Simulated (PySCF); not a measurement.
Gas-phase reaction: 2 SnH2 + 2 F = SnF2 + SnH4

Method: PySCF energies plus ideal-gas RRHO corrections (1 bar). † marks an energy on the PBE0/def2-TZVP geometry and frequencies; other levels use their own. MP2 freezes the core. Open shells (unrestricted): F (multiplicity 2, electronic degeneracy 6); the rest are closed-shell singlets. Spin-orbit splitting is ignored; it lowers the true energy and changes the entropy of F. B3LYP is the form with VWN-RPA correlation. Sn: scalar-relativistic def2 core potential, no spin-orbit coupling. SnH2: computed as isolated molecules; such fragments, hydroxides, amides, oligomers or adducts are transient or little studied in the gas. MP2 isn't extrapolated to the basis-set limit; its ΔH°(298 K) is -985.5 kJ in def2-SVP and -1046.0 kJ in def2-TZVPP. The harmonic model lacks anharmonicity and excited electronic states, which grow with temperature; levels with a mode under 35 cm⁻¹ are left out.

```tsv
level	ΔE electronic, kJ	ΔH°(298 K), kJ	ΔS°(298 K), J/K	ΔG°(1000 K), kJ
B3LYP/def2-TZVP†	-993	-976	-270	-704
MP2/def2-SVP†	-1002	-986	-270	-713
MP2/def2-TZVPP†	-1063	-1046	-270	-774
PBE/def2-SVP	-1027	-1011	-268	-740
PBE/def2-TZVP†	-1051	-1034	-270	-762
r2SCAN/def2-TZVP†	-1033	-1016	-270	-744
ωB97M-V/def2-TZVP†	-1017	-1001	-270	-728
```
ΔH° is lowest at MP2/def2-TZVPP† and highest at B3LYP/def2-TZVP†. No reference value is set beside these.
